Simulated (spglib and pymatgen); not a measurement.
Space group P6₃/mmc (No. 194); a = b = 4.011 Å, c = 15.116 Å, α = β = 90.00°, γ = 120.00°

```json
[
 {"atom": "Er", "site": "2b", "symmetry": "-6m2", "x": "0.0000", "y": "0.0000", "z": "0.2500"},
 {"atom": "Er", "site": "2a", "symmetry": "-3m.", "x": "0.0000", "y": "0.0000", "z": "0.0000"},
 {"atom": "Ni", "site": "4f", "symmetry": "3m.", "x": "0.3333", "y": "0.6667", "z": "0.1356"},
 {"atom": "As", "site": "4f", "symmetry": "3m.", "x": "0.6667", "y": "0.3333", "z": "0.1202"}
]
```

Problem. List all atoms of the conventional cell.

Solution. 12 atoms, in fractional coordinates:

```
atom       x       y       z
----  ------  ------  ------
Er    0.0000  0.0000  0.2500
Er    0.0000  0.0000  0.7500
Er    0.0000  0.0000  0.0000
Er    0.0000  0.0000  0.5000
Ni    0.3333  0.6667  0.1356
Ni    0.3333  0.6667  0.3644
Ni    0.6667  0.3333  0.6356
Ni    0.6667  0.3333  0.8644
As    0.3333  0.6667  0.6202
As    0.3333  0.6667  0.8798
As    0.6667  0.3333  0.1202
As    0.6667  0.3333  0.3798
```

Coordinates from mp-1212933 of the Materials Project (computed, not measured). Worked out with spglib and pymatgen to 0.01 Å.
